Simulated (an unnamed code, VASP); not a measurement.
# Sn2TeSe: VASP beside the unnamed code

Aim: how closely do two programs agree when they are given the same cell, functional and k mesh? The cell is generated by rule, not measured, and may not be a known phase. The cell is taken from a series of runs on this material, whose earlier steps may have relaxed, scaled, displaced or heated it; both programs get it as it stands.

Main program and level: unnamed code; plane waves, with VASP 6.6.1 beside it; PBE with D3(BJ).

### 1. Starting point

The structure is monoclinic, space group Cm (No. 8). The conventional cell has a = 6.186 Å, b = 6.165 Å, c = 6.211 Å, α = 90.00°, β = 90.60°, γ = 90.00°. Nearest to Sn lie 4 Se at 2.89 to 3.29 Å and 2 Te at 3.06 to 3.16 Å. Nearest to Sn lie 2 Se at 2.86 to 3.36 Å and 4 Te at 3.07 to 3.13 Å. Nearest to Te lie 6 Sn at 3.06 to 3.16 Å. Nearest to Se lie 6 Sn at 2.86 to 3.36 Å. Farther neighbours and most contacts between anions are not listed.

### 2. The unnamed code: relaxation of cell and atoms, PBE with D3(BJ), pair 1

The unnamed code runs on its NC files.

The relaxed volume is the usual yardstick between codes: in a stiff, nearly cubic crystal its relative difference is about their pressure difference at one cell divided by the bulk modulus.

The input, input.yaml:

```yaml
crystal:
  lattice:
    - [3.0928626678, -3.0822737893, 0.0]
    - [3.0928626678, 3.0822737893, 0.0]
    - [-0.0652311558, 0.0, 6.2105176239]
  atoms:
    - { symbol: Sn, position: [0.0200603417, 0.0200603417, 0.2522091059] }
    - { symbol: Sn, position: [0.496548513, 0.496548513, 0.7234044421] }
    - { symbol: Te, position: [0.9923292972, 0.9923292972, 0.7607527004] }
    - { symbol: Se, position: [0.4879663022, 0.4879663022, 0.2636337512] }
kpoints:
  mp_grid: { grid: [8, 8, 6] }
hamiltonian:
  xc: pbe
  dispersion: d3bj
  pseudopotentials: { kind: nc }
scf:
  occupations: { method: fixed }
output:
  forces: true
  stress: true
  eigenvalues: true
relax:
  adjacent_minimum: "off"
  f_tol: 0.001
  max_steps: 60
  cell: { stress_tol: 0.01 }
```

On the command line:

```
$ dft run input.yaml --threads 8 --pin off --max-ram 14336MiB --backend cpu --events-out ev --progress --plain --runs-dir out
```

Numbers of over 12 decimals in the logs are rounded to 6 here.

The program printed:

```text
Engine: dft, aarch64-unknown-linux-gnu
Pseudopotentials: kind: nc
Pseudopotential: Sn, nc, valence charge 14, recommended cutoff 979.609905 eV (normal), Sn.nc.paw
Pseudopotential: Te, nc, valence charge 16, recommended cutoff 1120 eV (normal), Te.nc.paw
Pseudopotential: Se, nc, valence charge 16, recommended cutoff 1170.089609 eV (normal), Se.nc.paw
Functional definition: PBE
  parameter kappa = 0.804
  parameter beta = 0.066725
  exchange = pbe_x(kappa = kappa, mu = beta*pi^2/3)
  correlation = pbe_c(beta = beta)
Crystal: 4 atoms, lattice volume = 118.410 Å³
Basis set: ecut = 1170.089609 eV, 10745 PW (Γ), exchange–correlation on 100×100×144 points (8 copies of the dense FFT grid, shifted against one another)
Bands: 36, of which v1, the nominal top of the filled ones, is band 30 counted from 1 (29 counted from 0)
Symmetry: 2 space group operations
Space group: Cm (ITA 8), of the structure as read, at distance tolerance 4.9e-5 Å
k-points: 114 of 384 (time reversal used)
Non-local potential: Sn, projectors of the file, l = 0: 3, l = 1: 3, l = 2: 2, l = 3: 2
Non-local potential: Te, projectors of the file, l = 0: 3, l = 1: 3, l = 2: 2, l = 3: 2
Non-local potential: Se, projectors of the file, l = 0: 2, l = 1: 2, l = 2: 2
Initial density: superposition of atomic densities (chi_scale 0.1, normalization cell, long waves kept (reshape's long-wave potential 0.09 eV rms))
Initial wavefunctions: pseudopotential atomic-orbital guess
Functional: x = pbe(κ = 0.804, μ = 0.219515), c = pbe(β = 0.066725)
SCF iter   1: F=—  HF=-10682.130098 eV  |F-HF|=—  |Δ(HF+E_count)|=         —  Δρ=3.38e-2  dr2=3.45e0  ethr=3.10e-3  ⟨swp⟩=8.7  Hψ=20035  notcnv=0  defer=442
preconditioner: auto → Resta (q_TF=auto, 2.436 Å⁻¹)  ε∞=4.4  [insulator: Δε(μ)=0.170 eV  Ē_g=8.218 eV  n_scr=28 (ndim 8)  ℏωp=15.3 eV  f_vac=0.000  ε∞_Penn≈4.4]
SCF iter   2: F=—  HF=-10681.292709 eV  |F-HF|=—  |Δ(HF+E_count)|=   8.37e-1  Δρ=1.25e-2  dr2=2.86e-1  ethr=3.10e-3  ⟨swp⟩=5.1  Hψ=7781  notcnv=0  defer=443
SCF iter   3: F=—  HF=-10681.227580 eV  |F-HF|=—  |Δ(HF+E_count)|=   6.51e-2  Δρ=4.87e-3  dr2=3.09e-2  ethr=4.77e-4  ⟨swp⟩=5.0  Hψ=9379  notcnv=0  defer=456
SCF iter   4: F=—  HF=-10681.226895 eV  |F-HF|=—  |Δ(HF+E_count)|=   6.84e-4  Δρ=1.14e-3  dr2=2.06e-3  ethr=5.14e-5  ⟨swp⟩=4.9  Hψ=6656  notcnv=0  defer=456
SCF iter   5: F=—  HF=-10681.227197 eV  |F-HF|=—  |Δ(HF+E_count)|=   3.02e-4  Δρ=3.53e-4  dr2=1.33e-4  ethr=3.43e-6  ⟨swp⟩=5.0  Hψ=8778  notcnv=0  defer=456
SCF iter   6: F=—  HF=-10681.227077 eV  |F-HF|=—  |Δ(HF+E_count)|=   1.20e-4  Δρ=9.94e-5  dr2=1.40e-5  ethr=2.22e-7  ⟨swp⟩=3.1  Hψ=6983  notcnv=0  defer=456
SCF iter   7: F=—  HF=-10681.227085 eV  |F-HF|=—  |Δ(HF+E_count)|=   7.73e-6  Δρ=3.92e-5  dr2=1.28e-6  ethr=2.33e-8  ⟨swp⟩=3.4  Hψ=7218  notcnv=0  defer=456
SCF iter   8: F=-10681.227086 eV  HF=-10681.227086 eV  |F-HF|=7.19e-9  |Δ(HF+E_count)|=   7.74e-7  Δρ=9.67e-6  dr2=7.77e-8  ethr=1.67e-10  ⟨swp⟩=23.4  Hψ=43508  notcnv=0
SCF 1 converged in 8 iterations: F = -10681.227086 eV  dr2 = 7.77e-8
relax step   1: F+E_penalty+E_count = -10681.22708580 eV  Δ(F+E_penalty+E_count) = +0.000e0 eV  max|allowed force component| = 2.128e-4 eV/Å  Δτ_max = 0.0000 Å  P = +0.001 GPa  Ω = 118.410 Å³  (8 SCF iters, dr2 threshold 1.00e-7 eV, accepted)
Initial density: handed on by an earlier stage of this run
Initial wavefunctions: pseudopotential atomic-orbital guess (no wavefunctions were taken with the density)
iter 1 solved again at ethr=2.70e-8 eV; its pass at ethr=3.10e-3 eV (dr2=1.62e-5 eV) is discarded
SCF iter   1: F=—  HF=-10681.227084 eV  |F-HF|=—  |Δ(HF+E_count)|=         —  Δρ=9.67e-6  dr2=7.78e-8  ethr=2.70e-8  ⟨swp⟩=8.6  Hψ=39073  notcnv=0  defer=456
preconditioner: auto → Resta (q_TF=auto, 2.436 Å⁻¹)  ε∞=4.4  [insulator: Δε(μ)=0.183 eV  Ē_g=8.296 eV  n_scr=28 (ndim 8)  ℏωp=15.3 eV  f_vac=0.014  ε∞_Penn≈4.4]
SCF iter   2: F=—  HF=-10681.227086 eV  |F-HF|=—  |Δ(HF+E_count)|=   1.51e-6  Δρ=4.23e-6  dr2=1.72e-8  ethr=1.30e-10  ⟨swp⟩=4.0  Hψ=8987  notcnv=0  defer=456
SCF iter   3: F=—  HF=-10681.227086 eV  |F-HF|=—  |Δ(HF+E_count)|=   1.53e-8  Δρ=1.11e-6  dr2=1.57e-9  ethr=2.86e-11  ⟨swp⟩=3.0  Hψ=6917  notcnv=0  defer=456
SCF iter   4: F=—  HF=-10681.227086 eV  |F-HF|=—  |Δ(HF+E_count)|=   3.06e-9  Δρ=2.46e-7  dr2=8.51e-11  ethr=2.62e-12  ⟨swp⟩=3.2  Hψ=6148  notcnv=0  defer=456
SCF iter   5: F=—  HF=-10681.227086 eV  |F-HF|=—  |Δ(HF+E_count)|=  7.46e-11  Δρ=7.83e-8  dr2=7.81e-12  ethr=1.00e-12  ⟨swp⟩=2.1  Hψ=4739  notcnv=0  defer=456
SCF iter   6: F=-10681.227086 eV  HF=-10681.227086 eV  |F-HF|=3.64e-12  |Δ(HF+E_count)|=  5.46e-12  Δρ=2.53e-8  dr2=8.27e-13  ethr=1.00e-12  ⟨swp⟩=27.1  Hψ=43974  notcnv=0
SCF 2 converged in 6 iterations: F = -10681.227086 eV  dr2 = 8.27e-13
relax step   2: F+E_penalty+E_count = -10681.22708583 eV  Δ(F+E_penalty+E_count) = -2.976e-8 eV  max|allowed force component| = 2.280e-4 eV/Å  Δτ_max = 0.0000 Å  P = +0.001 GPa  Ω = 118.410 Å³  stress off target by 1.86e-3 GPa  SCF on the basis re-selected at this cell (its energy is not comparable with the rows above)  (6 SCF iters)
basis re-selected at this cell: Δ(F+E_penalty+E_count) = -2.976e-8 eV, ΔP = +0.000 GPa vs the last step (what re-selecting the basis moved, of the pressure what is left beyond the Pulay correction that the steps carried, after the strain that the cell walked since its last selection, with what the two solves' SCF thresholds leave and, on support functions, any second-order correction that the steps lacked; it is no m [...]
SCF converged after 6 iterations
Free energy (F): -10681.227086 eV
Harris-Foulkes:  -10681.227086 eV  (|F-HF|=3.64e-12)
Internal energy: -10681.227086 eV  (E = F + TS)
E sigma→0 (E₀):  -10681.227086 eV
Fermi energy:    9.482867 eV
--- Per-component energies (eV) ---
  E_band       = -825.817635
  E_kinetic    = 6586.296177
  E_local      = -6920.320939  (includes V_loc(G=0)·N_el)
  E_nonlocal   = -4481.341733
  E_hartree    = 2797.025680
  E_xc         = -2719.165481
  E_vxc        = -1604.502486  (∫ρ·V_xc dr)
  E_ewald      = -5942.229615
  E_disp       = -1.491175  (pairwise vdW)
  E_smearing   = -0.000000  (= −TS)
  E_closure    = -0.000000  (closes the sum)
  Σ components = -10681.227086   (vs F -10681.227086, Δ=0.00e0)
--- Forces (eV/Å), atoms counted from 1 ---
  atom   1  Sn    -0.00004628     0.00000000    -0.00022798
  atom   2  Sn     0.00022099     0.00000000     0.00003390
  atom   3  Te    -0.00019431    -0.00000000     0.00016005
  atom   4  Se     0.00001966    -0.00000000     0.00003424
  max |Σ_I F_I| component: 2.21e-7 eV/Å
--- Stress (GPa, compression-positive) ---
        0.001476       0.000000      -0.000812
        0.000000       0.000133       0.000000
       -0.000812       0.000000       0.000123
  P = ⅓ Tr σ = 0.0006 GPa (0.006 kbar)
--- Band table (eV; the first three rows and the last of 114) ---
  k-point 0: bands = [... 26 lower, 5.8369, 7.2830, 7.3089, 7.3149, 11.8912, 12.9881, 13.0756, 13.1601, ... 2 higher]
  k-point 1: bands = [... 26 lower, 5.9184, 7.1678, 7.1892, 7.8288, 11.9743, 12.0596, 13.0473, 13.0952, ... 2 higher]
  k-point 2: bands = [... 26 lower, 6.2753, 6.8544, 6.8765, 8.5535, 10.7971, 12.2167, 12.9566, 13.1341, ... 2 higher]
  k-point 113: bands = [... 26 lower, 4.9196, 4.9577, 8.1221, 8.9511, 10.6752, 10.7696, 13.4402, 13.4453, ... 2 higher]
--- Relaxed structure (1 steps of the walk, 1 accepted, 1 SCFs on fresh bases) ---
  F+E_penalty+E_count = -10681.22708583 eV   max|allowed force component| = 2.280e-4 eV/Å   (the final SCF, on the basis selected at the relaxed cell)
  cell:  # Å, volume = 118.4103 Å³
    - [3.0928626678, -3.0822737893, 0.0]
    - [3.0928626678, 3.0822737893, 0.0]
    - [-0.0652311558, 0.0, 6.2105176239]
  atoms:
    - { symbol: Sn, position: [0.020060, 0.020060, 0.252209] }
    - { symbol: Sn, position: [0.496548513, 0.496548513, 0.7234044421] }
    - { symbol: Te, position: [0.9923292972, 0.9923292972, 0.760753] }
    - { symbol: Se, position: [0.487966, 0.487966, 0.263634] }
```

Wall time 64 s (8 threads of Arm Neoverse V2, shared host); peak memory 2 GiB.

In the SCF lines HF is the Harris–Foulkes energy and dr2 the Hartree energy of the density residual, in eV; the loop may stop once dr2 is under the threshold and the program's other checks hold. Hψ counts applications of the Hamiltonian.

### 3. VASP: relaxation of cell and atoms, PBE with D3(BJ), pair 1

The same cell, functional and mesh now go to VASP, with its own data sets.

Lines of VASP's logs that name or quote its potential files are left out.

The input, INCAR:

```
SYSTEM = Sn2TeSe
PREC = Accurate
ENCUT = 500
EDIFF = 1E-07
NELM = 120
ISMEAR = 0
SIGMA = 0.01
LREAL = .FALSE.
ALGO = Normal
GGA = PE
IVDW = 12
NBANDS = 26
LORBIT = 11
LWAVE = .FALSE.
LCHARG = .FALSE.
ISIF = 3
IBRION = 2
NSW = 80
EDIFFG = -0.005
LASPH = .TRUE.
GGA_COMPAT = .FALSE.
NELMIN = 4
EFERMI = MIDGAP
KPAR = 2
```

The input, POSCAR:

```
Sn2TeSe
1.0
    3.0928630000     -3.0822740000      0.0000000000
    3.0928630000      3.0822740000      0.0000000000
   -0.0652310000      0.0000000000      6.2105180000
Sn Te Se
2 1 1
Direct
    0.0200603535      0.0200603535      0.2522090750
    0.4965484071      0.4965484071      0.7234043924
    0.9923292199      0.9923292199      0.7607526458
    0.4879661808      0.4879661808      0.2636337259
```

The input, KPOINTS:

```
Automatic mesh
0
Gamma
8 8 6
0 0 0
```

The projector-augmented-wave data sets are Sn_d, Te and Se (PBE family, release 64).

On the command line:

```
$ mpirun -np 2 vasp_std
```

The program printed:

```text
[banner, memory and clock lines left out]
running    2 mpi-ranks, on    1 nodes
 distrk:  each k-point on    1 cores,    2 groups
 distr:  one band on    1 cores,    1 groups

 POSCAR found type information on POSCAR SnTeSe
 POSCAR found :  3 types and       4 ions
 LDA part: xc-table for (Slater+PW92), standard interpolation
 POSCAR, INCAR and KPOINTS ok, starting setup
 FFT: planning ... GRIDC
 FFT: planning ... GRID_SOFT
 FFT: planning ... GRID
 WAVECAR not read
 entering main loop
       N       E                     dE             d eps       ncg     rms          rms(c)
DAV:   1     0.338896481991E+03    0.33890E+03   -0.18897E+04  5966   0.184E+03
DAV:   2     0.283861091988E+02   -0.31051E+03   -0.30500E+03  6088   0.457E+02
DAV:   3    -0.139954679223E+02   -0.42382E+02   -0.41689E+02  7436   0.153E+02
DAV:   4    -0.158346816122E+02   -0.18392E+01   -0.18295E+01  6836   0.336E+01
DAV:   5    -0.158884210885E+02   -0.53739E-01   -0.53705E-01  8486   0.616E+00    0.615E+00
DAV:   6    -0.156452865436E+02    0.24313E+00   -0.61779E-01  7602   0.444E+00    0.377E+00
DAV:   7    -0.156510901296E+02   -0.58036E-02   -0.21219E-01  7306   0.205E+00    0.135E+00
DAV:   8    -0.156514229332E+02   -0.33280E-03   -0.26802E-02  6930   0.110E+00    0.178E-01
DAV:   9    -0.156515141966E+02   -0.91263E-04   -0.31067E-03  7516   0.331E-01    0.116E-01
DAV:  10    -0.156516641050E+02   -0.14991E-03   -0.48184E-04  7708   0.103E-01    0.409E-02
DAV:  11    -0.156516974753E+02   -0.33370E-04   -0.62661E-05  6542   0.458E-02    0.165E-02
DAV:  12    -0.156516989492E+02   -0.14740E-05   -0.15696E-05  7360   0.226E-02    0.783E-03
DAV:  13    -0.156517001386E+02   -0.11894E-05   -0.77455E-06  6182   0.184E-02    0.260E-03
DAV:  14    -0.156517002946E+02   -0.15597E-06   -0.66583E-07  6304   0.485E-03    0.200E-03
DAV:  15    -0.156517002252E+02    0.69443E-07   -0.10446E-07  3614   0.175E-03
   1 F= -.17142457E+02 E0= -.17142457E+02  d E =-.171425E+02
[...]
2 F= -.17142463E+02 E0= -.17142463E+02  d E =-.563982E-05
[...]
3 F= -.17142470E+02 E0= -.17142470E+02  d E =-.125765E-04
[...]
4 F= -.17142473E+02 E0= -.17142473E+02  d E =-.325775E-05
 ZBRENT: can't locate minimum, use default step
 trial-energy change:   -0.000003  1 .order   -0.000003   -0.000004   -0.000003
 step:   1.1603(harm=  2.2902)  dis= 0.00073  next Energy=   -17.142484 (dE=-0.144E-04)
 bond charge predicted
       N       E                     dE             d eps       ncg     rms          rms(c)
DAV:   1    -0.156508109627E+02   -0.95633E-04   -0.30669E-03  6190   0.313E-01    0.173E-02
DAV:   2    -0.156508178914E+02   -0.69287E-05   -0.11924E-04  8146   0.834E-02    0.816E-03
DAV:   3    -0.156508161390E+02    0.17524E-05   -0.39362E-06  7724   0.174E-02    0.442E-03
DAV:   4    -0.156508154535E+02    0.68549E-06   -0.13257E-06  6910   0.113E-02    0.897E-04
DAV:   5    -0.156508153604E+02    0.93120E-07   -0.29545E-07  5110   0.452E-03
   5 F= -.17142480E+02 E0= -.17142480E+02  d E =-.104288E-04
 curvature:  -2.06 expect dE=-0.430E-05 dE for cont linesearch -0.224E-05
 trial: gam=-0.14283 g(F)=  0.698E-06 g(S)=  0.139E-05 ort = 0.600E-05 (trialstep = 0.464E+00)
 search vector abs. value=  0.105E-05
 reached required accuracy - stopping structural energy minimisation
```

Hardware: 2 MPI ranks of Intel Xeon Platinum 8488C (Sapphire Rapids), shared host.

OUTCAR, selected parts (step 3):

```text
ion  position               nearest neighbor table
   1  0.020  0.020  0.252-   4 2.89   3 3.06   4 3.09   4 3.09   3 3.16
   2  0.497  0.497  0.723-   4 2.86   3 3.07   3 3.09   3 3.09   3 3.13
   3  0.992  0.992  0.761-   1 3.06   2 3.07   2 3.09   2 3.09   2 3.13   1 3.16
   4  0.488  0.488  0.264-   2 2.86   1 2.89   1 3.09   1 3.09

  LATTYP: Found a base centered monoclinic cell.
 ALAT       =     6.1857260000
 B/A-ratio  =     0.9965763113
 C/A-ratio  =     1.0040633163
 COS(beta)  =    -0.0105027314

 Subroutine GETGRP returns: Found  2 space group operations
 (whereof  2 operations were pure point group operations)

The static configuration has the point symmetry C_1h.

 Found    114 irreducible k-points:

   k-points           NKPTS =    114   k-points in BZ     NKDIM =    114   number of bands    NBANDS=     26

   dimension x,y,z NGX =    32 NGY =   32 NGZ =   48
   dimension x,y,z NGXF=    64 NGYF=   64 NGZF=   96

   ENCUT  =  500.0 eV  36.75 Ry    6.06 a.u.   7.96  7.96 11.32*2*pi/ulx,y,z

   NELECT =      40.0000    total number of electrons

 k-points in reciprocal lattice and weights: Automatic mesh
   0.00000000  0.00000000  0.00000000       0.003
   0.12500000  0.00000000  0.00000000       0.010
   0.25000000  0.00000000  0.00000000       0.010
   0.37500000  0.00000000  0.00000000       0.010
   0.50000000  0.00000000  0.00000000       0.005
   0.12500000  0.12500000  0.00000000       0.005
   0.25000000  0.12500000  0.00000000       0.010
   0.37500000  0.12500000  0.00000000       0.010
   0.50000000  0.12500000  0.00000000       0.010
[...]
-0.37500000  0.37500000  0.50000000       0.005
   0.50000000  0.50000000  0.50000000       0.003

 Edisp (eV)   -1.49176

 average (electrostatic) potential at core
       1-101.2355       2-101.1241       3 -88.4304       4 -52.3605

 E-fermi :   6.3156

 k-point     1 :       0.0000    0.0000    0.0000
  band No.  band energies     occupation
    ...
     16       2.5520      2.00000
     17       2.5749      2.00000
     18       4.0225      2.00000
     19       4.0499      2.00000
     20       4.0531      2.00000
     21       8.6278      0.00000
     22       9.7287      0.00000
     23       9.8162      0.00000
     24       9.8977      0.00000
     25      11.0521      0.00000
    ...

 k-point     2 :       0.1250    0.0000    0.0000
  band No.  band energies     occupation
    ...
     16       2.6734      2.00000
     17       2.9506      2.00000
     18       3.8764      2.00000
     19       4.1321      2.00000
     20       4.4916      2.00000
     21       8.8278      0.00000
     22       9.2002      0.00000
     23       9.3946      0.00000
     24       9.7621      0.00000
     25      10.6461      0.00000
    ...

 k-point     3 :       0.2500    0.0000    0.0000
  band No.  band energies     occupation
    ...
     16       3.0114      2.00000
     17       3.4336      2.00000
     18       3.6688      2.00000
     19       4.3523      2.00000
     20       5.3112      2.00000
     21       7.9458      0.00000
     22       8.1756      0.00000
     23       9.2847      0.00000
     24       9.5287      0.00000
     25       9.6966      0.00000
    ...

 Edisp (eV)   -1.49166

  Total      -0.00181     0.00755    -0.00496     0.00000     0.00000     0.00390
  in kB      -0.02448     0.10227    -0.06709     0.00000     0.00000     0.05281
  external pressure =        0.00 kB  Pullay stress =        0.00 kB

  energy-cutoff  :      500.00
  volume of cell :      118.34
      direct lattice vectors                 reciprocal lattice vectors
     3.092343654 -3.081632066  0.000133543     0.161689589 -0.162251687  0.001691377
     3.092343654  3.081632066  0.000133543     0.161689589  0.162251687  0.001691377
    -0.064951863  0.000000000  6.209166678    -0.000006955  0.000000000  0.161052135

 POSITION                                       TOTAL-FORCE (eV/Angst)
 -----------------------------------------------------------------------------------
      0.10642      0.00000      1.56685        -0.002094      0.000000      0.000663
      3.02354      0.00000      4.49315        -0.000378      0.000000      0.001167
      6.08799      0.00000      4.72358        -0.000014      0.000000     -0.000541
      3.00238      0.00000      1.63529         0.002486      0.000000     -0.001288
 -----------------------------------------------------------------------------------
    total drift:                               -0.000203     -0.000000      0.000430

  FREE ENERGIE OF THE ION-ELECTRON SYSTEM (eV)
  ---------------------------------------------------
  free  energy   TOTEN  =       -17.1424802919 eV

  energy  without entropy=      -17.1424802919  energy(sigma->0) =      -17.14248029

 reached required accuracy - stopping structural energy minimisation

 total charge
# of ion       s       p       d       tot
------------------------------------------
    1        1.385   0.687   9.983  12.054
    2        1.368   0.754   9.990  12.112
    3        1.385   1.986   0.035   3.406
    4        1.476   2.280   0.022   3.777
--------------------------------------------------
tot          5.614   5.706  20.030  31.350

[... 3 further parts left out ...]
```

CONTCAR:

```
Sn2TeSe
   1.00000000000000
     3.0923436537500502   -3.0816320663937260    0.0001335431616705
     3.0923436537500502    3.0816320663937260    0.0001335431616705
    -0.0649518626488681    0.0000000000000000    6.2091666776237124
  Sn              Te              Se
     2     1     1
Direct
     0.0198576314603187    0.0198576314603187    0.2523432839309580
     0.4964740260117859    0.4964740260117859    0.7236105002202121
     0.9923537213159559    0.9923537213159559    0.7606997162482062
     0.4882187825119410    0.4882187825119410    0.2633463387006229
```

The run keeps the 2 symmetry operations of its start, so it cannot find a distortion of lower symmetry.

### 4. Comparison

Known differences besides the potentials themselves: fixed occupations in the unnamed code, narrow Gaussian smearing in VASP; the data sets hold 60 valence electrons in the unnamed code (on its NC files) and 40 in VASP; the cutoff is 1170.09 eV in the unnamed code and 500 eV in VASP; the unnamed code adds a Pulay correction to the stress that steers its cell, VASP none. Total energies have different zeros and are not compared.

Both answers:

```csv
quantity,unnamed code,VASP,difference
volume (Å³),118.41,118.34,+0.06 %
"edge a after relaxation, in the typed setting (Å)",4.367,4.366,+0.02 %
"edge c after relaxation, in the typed setting (Å)",6.211,6.210,+0.02 %
```

[end of part 1 of 2]

[Lines on the potential files, build, host, timing and source positions are cut from VASP's logs without a mark.]

[Logs are printed without paths, hosts, clocks, repeated set-up lines and the standing remarks that a program may print on its own settings, such as how far it seeks lower states.]

[Hosts, paths, dates, database ids (printed as entryN), source tags and the programs' standing remarks are cut or masked in the printed files.]

[VASP runs that did not converge can be left out without a line of their own.]
